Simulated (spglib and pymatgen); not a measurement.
**Cs$_{2}$HfF$_{6}$: a form to analyse**

Space group P-3m1 (No. 164); a = 6.361 Å, b = 6.361 Å, c = 4.970 Å, α = 90.00°, β = 90.00°, γ = 120.00°

| atom | site | symmetry | x | y | z |
|---|---|---|---|---|---|
| Cs | 2d | 3m. | 0.6667 | 0.3333 | 0.3045 |
| Hf | 1a | -3m. | 0.0000 | 0.0000 | 0.0000 |
| F | 6i | .m. | 0.1511 | 0.3021 | 0.2215 |

### Question
List the strongest reflections for neutron radiation (λ = 1.5401 Å).

### Answer
Simulated powder pattern, neutron, λ = 1.5401 Å (kinematic, ideal powder, no thermal factors, coherent scattering alone; the 30 strongest lines at most, above 1 %, up to 2θ = 90°):

```tsv
2θ (°)	d (Å)	I/Imax (%)	hkl
16.07	5.509	25	(1 0 -1 0)
17.83	4.970	5.0	(0001)
24.09	3.690	21	(1 0 -1 1)+(0 1 -1 1)
28.02	3.180	4.1	(1 1 -2 0)
32.47	2.754	9.0	(2 0 -2 0)
36.10	2.485	13	(0002)
37.28	2.409	100	(0 2 -2 1)+(2 0 -2 1)
39.75	2.265	5.3	(0 1 -1 2)+(1 0 -1 2)
46.31	1.958	4.0	(1 1 -2 2)
47.28	1.920	9.9	(1 2 -3 1)+(2 1 -3 1)
49.33	1.845	33	(0 2 -2 2)+(2 0 -2 2)
53.11	1.722	6.3	(0 3 -3 1)+(3 0 -3 1)
57.70	1.596	21	(1 2 -3 2)+(2 1 -3 2)
57.93	1.590	40	(2 2 -4 0)
62.86	1.477	4.1	(0 3 -3 2)+(3 0 -3 2)
63.21	1.469	15	(1 1 -2 3)
63.65	1.460	8.0	(1 3 -4 1)+(3 1 -4 1)
65.69	1.420	28	(2 0 -2 3)+(0 2 -2 3)
70.19	1.339	22	(2 2 -4 2)
70.93	1.327	29	(4 0 -4 1)+(0 4 -4 1)
72.55	1.302	4.1	(3 1 -4 2)+(1 3 -4 2)
72.88	1.296	3.1	(2 1 -3 3)+(1 2 -3 3)
75.08	1.264	12	(3 2 -5 0)
76.59	1.243	4.8	(0004)
77.51	1.230	15	(3 0 -3 3)+(0 3 -3 3)
77.91	1.225	9.7	(3 2 -5 1)+(2 3 -5 1)
78.88	1.212	8.8	(1 0 -1 4)+(0 1 -1 4)
79.48	1.205	15	(4 0 -4 2)+(0 4 -4 2)
82.46	1.168	5.9	(4 1 -5 1)+(1 4 -5 1)
86.25	1.126	3.8	(3 2 -5 2)+(2 3 -5 2)
```

Coordinates from mp-13948 of the Materials Project (computed, not measured). Analysis: spglib and pymatgen, 0.01 Å.
